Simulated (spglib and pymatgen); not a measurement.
## Tb₂(GePt₃)₃: a form to analyse

This cell was written in a non-standard basis with a shifted origin.

```
CELL_PARAMETERS angstrom
    -11.25334    -3.89550     8.99842
      0.00000    -7.79100     0.00000
     -4.53958     0.00000     8.99842
ATOMIC_POSITIONS crystal
  Ge 0.98459 0.06610 0.83656
  Ge 0.62539 0.70150 0.19036
  Ge 0.98459 0.52190 0.33656
  Ge 0.62539 0.24570 0.69036
  Ge 0.30499 0.38380 0.51346
  Ge 0.30499 0.88380 0.01346
  Pt 0.68539 0.36010 0.05716
  Pt 0.01599 0.97050 0.56076
  Pt 0.36019 0.18730 0.87966
  Pt 0.01599 0.58610 0.06076
  Pt 0.02979 0.86040 0.21126
  Pt 0.92459 0.40750 0.96976
  Pt 0.80499 0.74950 0.76346
  Pt 0.80499 0.01810 0.26346
  Pt 0.24979 0.74250 0.64726
  Pt 0.68539 0.52710 0.55716
  Pt 0.58019 0.90720 0.81566
  Pt 0.02979 0.68240 0.71126
  Pt 0.92459 0.24050 0.46976
  Pt 0.58019 0.08520 0.31566
  Pt 0.24979 0.58030 0.14726
  Pt 0.36019 0.02510 0.37966
  Pt 0.59399 0.18150 0.96616
  Pt 0.59399 0.79710 0.46616
  Tb 0.14319 0.12930 0.92406
  Tb 0.14319 0.30010 0.42406
  Tb 0.46679 0.63830 0.10286
  Tb 0.46679 0.46750 0.60286
```

Problem. Reduce this cell to its standard setting and name the space group.

Solution. Monoclinic, point group 2/m, Pearson symbol mS56; the primitive cell holds 28 atoms. Sites, in one of the equivalent choices of origin:

Space group C2/c (No. 15); a = 13.428 Å, b = 7.791 Å, c = 10.079 Å, α = 90.00°, β = 116.77°, γ = 90.00°

```csv
atom,site,symmetry,x,y,z
Tb,8f,1,0.1691,0.4146,0.2512
Ge,8f,1,0.0898,0.2721,0.4973
Ge,4c,-1,0.2500,0.2500,0.0000
Pt,4e,2,0.0000,0.1343,0.2500
Pt,8f,1,0.4402,0.0835,0.0759
Pt,8f,1,0.2224,0.0811,0.4214
Pt,8f,1,0.3945,0.3078,0.2583
Pt,8f,1,0.1124,0.0890,0.0774
```

Structure: Materials Project mp-568456, relaxed with DFT. By spglib and pymatgen, symprec 0.01 Å.
